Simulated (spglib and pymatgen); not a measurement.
**PmCd3: a form to analyse**

```yaml
crystal:
  lattice:
    - [6.73554, 0.00000, 0.00000]
    - [-3.36777, 5.83315, 0.00000]
    - [0.00000, 0.00000, 4.94712]
  atoms:
    - { symbol: Pm, position: [0.66667, 0.33333, 0.25000] }
    - { symbol: Pm, position: [0.33333, 0.66667, 0.75000] }
    - { symbol: Cd, position: [0.84220, 0.15780, 0.75000] }
    - { symbol: Cd, position: [0.15780, 0.84220, 0.25000] }
    - { symbol: Cd, position: [0.68440, 0.84220, 0.25000] }
    - { symbol: Cd, position: [0.31560, 0.15780, 0.75000] }
    - { symbol: Cd, position: [0.84220, 0.68440, 0.75000] }
    - { symbol: Cd, position: [0.15780, 0.31560, 0.25000] }
```

Task: Convert this structure to an XYZ file.

Result: 
```xyz
8
Lattice="6.7355 0.0000 0.0000 -3.3678 5.8331 0.0000 0.0000 0.0000 4.9471" Properties=species:S:1:pos:R:3 pbc="T T T"
Pm     3.3678     1.9444     1.2368
Pm     0.0000     3.8888     3.7103
Cd     5.1412     0.9205     3.7103
Cd    -1.7735     4.9127     1.2368
Cd     1.7735     4.9127     1.2368
Cd     1.5943     0.9205     3.7103
Cd     3.3678     3.9922     3.7103
Cd     0.0000     1.8409     1.2368
```

Coordinates from mp-1186561 of the Materials Project (computed, not measured). (spglib and pymatgen; tolerance 0.01 Å.)
